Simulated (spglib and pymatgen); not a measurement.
YSiPt: a form to analyse

YSiPt: orthorhombic, a = 7.0088 Å, b = 4.2816 Å, c = 7.4417 Å, α = 90.00°, β = 90.00°, γ = 90.00°.

Q: Compute d for (201) and (3 0 -1) and their interplanar angle.

A: d(201) = 3.170 Å, d(3 0 -1) = 2.229 Å, angle between normals 42.6°; both lie in the zone [010].

Q: Compute d for (-2 2 3) and (3 0 -1) and their interplanar angle.

A: d(-2 2 3) = 1.471 Å, d(3 0 -1) = 2.229 Å, angle between normals 125.3°; both lie in the zone [-2 7 -6].

Q: Compute d for (-1 3 0) and (1 -2 1) and their interplanar angle.

A: d(-1 3 0) = 1.398 Å, d(1 -2 1) = 1.974 Å, angle between normals 163.7°; both lie in the zone [3 1 -1].

Coordinates from mp-1103176 of the Materials Project (computed, not measured). By spglib and pymatgen, symprec 0.01 Å.
